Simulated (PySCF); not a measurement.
Gas-phase reaction: N₂ + 2 Al₂H₆ = 2 AlH₃.NH₃ + 2 Al

Computed with PySCF and rigid-rotor harmonic-oscillator thermochemistry at 1 bar. † marks an energy on the PBE0/def2-TZVP geometry and frequencies; other levels use their own. MP2 and CCSD(T) freeze the core. Open shells (unrestricted): Al (multiplicity 2); the rest are closed-shell singlets. Spin-orbit splitting is ignored; it lowers the true energy and changes the entropy of Al. B3LYP is the form with VWN-RPA correlation. Adducts (AlH₃.NH₃) have no counterpoise correction, and HF, PBE, BLYP, B3LYP and PBE0 lack dispersion. Al₂H₆, AlH₃.NH₃: computed as isolated molecules; such fragments, hydroxides, amides, oligomers or adducts are transient or little studied in the gas. MP2 isn't extrapolated to the basis-set limit. CCSD(T) isn't extrapolated to the basis-set limit.

CCSD(T)/def2-TZVPP† gives ΔH°(298 K) = 373 kJ.

### Question
What do PBE/def2-SVP, MP2/def2-SVP†, B3LYP/def2-TZVP† give?

### Answer
PBE/def2-SVP: 349 kJ; MP2/def2-SVP†: 386 kJ; B3LYP/def2-TZVP†: 359 kJ. For scale, ΔH°(298 K) is 373 kJ at this level, 383 kJ at ωB97M-V/def2-TZVP†, and runs from 296 to 406 kJ over the 19 levels computed.
